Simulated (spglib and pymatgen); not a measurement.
```cif
data_Cs4O32Tb4W8
_chemical_formula_sum 'Cs4 Tb4 W8 O32'
_space_group_name_H-M_alt 'C2/c'
_space_group_IT_number 15
_space_group_name_Hall '-C 2yc'
_cell_length_a 11.00734
_cell_length_b 10.77550
_cell_length_c 7.57732
_cell_angle_alpha 90.000
_cell_angle_beta 130.015
_cell_angle_gamma 90.000
loop_
_space_group_symop_operation_xyz
  'x, y, z'
  '-x, -y, -z'
  '-x, y, -z+1/2'
  'x, -y, z+1/2'
  'x+1/2, y+1/2, z'
  '-x+1/2, -y+1/2, -z'
  '-x+1/2, y+1/2, -z+1/2'
  'x+1/2, -y+1/2, z+1/2'
loop_
_atom_site_label
_atom_site_type_symbol
_atom_site_symmetry_multiplicity
_atom_site_Wyckoff_symbol
_atom_site_fract_x
_atom_site_fract_y
_atom_site_fract_z
_atom_site_occupancy
Cs1 Cs 4 e 0.00000 0.19748 0.75000 1
Tb1 Tb 4 e 0.00000 0.22300 0.25000 1
W1 W 8 f 0.19201 0.49412 0.21556 1
O1 O 8 f 0.31605 0.06304 0.06584 1
O2 O 8 f 0.21676 0.15446 0.62645 1
O3 O 8 f 0.01837 0.39079 0.46452 1
O4 O 8 f 0.13668 0.08499 0.20196 1
```

Task: List the strongest reflections for Ag Kα radiation (λ = 0.560885 Å).

Result: Simulated powder pattern, Ag Kα, λ = 0.560885 Å (kinematic, ideal powder, no thermal factors, no anomalous dispersion; the 30 strongest lines at most, above 1 %, up to 2θ = 30°):

```
2θ (°)  I/Imax (%)                hkl
------  ----------  -----------------
4.84           9.8              (110)
5.97            11              (020)
9.69            94              (220)
9.74            33              (130)
9.99            26           (-3 1 2)
10.40          100           (-2 2 2)
11.09           44              (002)
11.77           21           (-4 0 2)
11.84           28              (310)
11.95           20              (040)
16.33           23              (042)
16.54           20              (132)
16.80           11           (-4 4 2)
17.06           15           (-4 0 4)
17.23           25     (-5 3 2)+(151)
17.76           17           (-3 5 2)
17.96           11  (-5 1 4)+(-6 0 2)
18.10           11              (222)
18.88           22              (350)
19.25           24           (-2 2 4)
19.87           11           (-5 3 4)
20.73          8.2              (312)
20.88           10           (-4 4 4)
21.18           14              (530)
21.37           10           (-7 1 4)
25.25          9.5        (172)+(280)
25.48          9.2              (352)
25.72          9.7           (-5 7 2)
26.01          8.3           (-7 5 4)
26.40          8.3  (-4 0 6)+(-7 1 6)
```

The structure is the DFT-relaxed one (GGA, GGA+U or r2SCAN) of Materials Project entry mp-1213324. (spglib and pymatgen; tolerance 0.01 Å.)
